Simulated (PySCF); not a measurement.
Gas-phase reaction: 2 SnF3 + 3 SnH2 + 4 HF = 5 SnH2F2

Method: PySCF energies plus ideal-gas RRHO corrections (1 bar). † marks an energy on the PBE0/def2-TZVP geometry and frequencies; other levels use their own. MP2 and CCSD(T) freeze the core. Open shells (unrestricted): SnF3 (multiplicity 2); the rest are closed-shell singlets. Sn: scalar-relativistic def2 core potential, no spin-orbit coupling. SnF3, SnH2, SnH2F2: computed as isolated molecules; such fragments, hydroxides, amides, oligomers or adducts are transient or little studied in the gas. MP2 isn't extrapolated to the basis-set limit; its ΔH°(298 K) is -680.6 kJ in def2-SVP and -635.6 kJ in def2-TZVPP. CCSD(T) isn't extrapolated to the basis-set limit; its ΔH°(298 K) is -630.1 kJ in def2-SVP and -632.5 kJ in def2-TZVPP. The harmonic model lacks anharmonicity and excited electronic states, which grow with temperature; levels with a mode under 35 cm⁻¹ are left out.

ΔH° and ΔS° at 298 K: CCSD(T)/def2-TZVPP† -632 kJ, -555 J/K; MP2/def2-SVP† -681 kJ, -555 J/K; PBE/def2-SVP -611 kJ, -558 J/K; PBE0/def2-QZVP† -615 kJ, -555 J/K.

Question: With the heat capacities included, give log10 K (1 bar) at 500, 600, 1200, 1400, 2000 K from CCSD(T)/def2-TZVPP†, MP2/def2-SVP†, PBE/def2-SVP, PBE0/def2-QZVP†.

Answer: 
| T (K) | CCSD(T)/def2-TZVPP† | MP2/def2-SVP† | PBE/def2-SVP | PBE0/def2-QZVP† |
|---|---|---|---|---|
| 500 | 37.0 | 42.1 | 34.7 | 35.2 |
| 600 | 26.0 | 30.2 | 24.1 | 24.5 |
| 1200 | -1.0 | 1.1 | -2.0 | -1.7 |
| 1400 | -4.7 | -2.9 | -5.6 | -5.4 |
| 2000 | -11.1 | -9.9 | -11.8 | -11.6 |
